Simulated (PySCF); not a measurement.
Gas-phase reaction: AlHCl2 + H2 → AlH + 2 HCl

Computed with PySCF and rigid-rotor harmonic-oscillator thermochemistry at 1 bar. † marks an energy on the PBE0/def2-TZVP geometry and frequencies. MP2 and CCSD(T) freeze the core. All species are closed-shell singlets. B3LYP is the form with VWN-RPA correlation. AlHCl2: computed as isolated molecules; such fragments, hydroxides, amides, oligomers or adducts are transient or little studied in the gas. MP2 isn't extrapolated to the basis-set limit. CCSD(T) isn't extrapolated to the basis-set limit.

| level | ΔH°(298 K), kJ |
|---|---|
| B3LYP/def2-TZVP† | 411 |
| CCSD(T)/def2-TZVPP† | … |
| HF/def2-TZVP† | 414 |
| M06-2X/def2-TZVP† | 434 |
| MP2/def2-TZVPP† | … |
| ωB97M-V/def2-TZVP† | … |

Some entries are withheld; supply them.


- CCSD(T)/def2-TZVPP†, ΔH°(298 K), kJ: 410
- MP2/def2-TZVPP†, ΔH°(298 K), kJ: 441
- ωB97M-V/def2-TZVP†, ΔH°(298 K), kJ: 424
